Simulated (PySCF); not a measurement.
C₂HF₄, SMILES F[C](F)C(F)F, multiplicity 2. Atoms are numbered in the order given.

```xyz
7

F      1.1917    -1.3457    -0.3697
C      0.7102    -0.1194    -0.3601
F      1.3755     0.6639     0.4563
C     -0.7850    -0.0408    -0.2655
F     -1.1967    -0.3358     0.9889
F     -1.1819     1.2083    -0.5509
H     -1.2488    -0.7549    -0.9673
```
Charge 0, spin multiplicity 2.

The structure is a stationary point at PBE0-D3(BJ)/def2-SVP. The isomer is the one that the SMILES or the coordinates give; other isomers of the formula were not compared. The values are those of a single conformer.

Computed with PBE0/pcH-1 (PySCF).

Unrestricted Kohn–Sham, ⟨S²⟩ = 0.753. Hyperfine tensors hold the contact and dipolar terms, without spin-orbit corrections.

Estimate the hyperfine couplings. (The exact figures need the calculation; the answer reports its results.)


```csv
nucleus,A(iso) (MHz),A(iso) (G),dipolar principal values (MHz)
19F no. 1,221.5,79.0,"-243.9, -215.1, 459.0"
13C no. 2,383.5,136.8,"-77.5, -77.1, 154.6"
19F no. 3,224.4,80.1,"-242.0, -214.7, 456.7"
13C no. 4,51.4,18.3,"-6.0, -4.7, 10.7"
19F no. 5,142.4,50.8,"-86.8, -78.4, 165.1"
19F no. 6,7.3,2.6,"-12.9, -8.4, 21.3"
1H no. 7,-3.8,-1.3,"-7.3, -4.7, 12.0"
```

And the g tensor (effective nuclear charges for spin-orbit coupling, GIAO)? (An estimate is asked for; the answer gives what the named calculation found.)

principal values 2.0019, 2.0048, 2.0051; isotropic 2.0039.
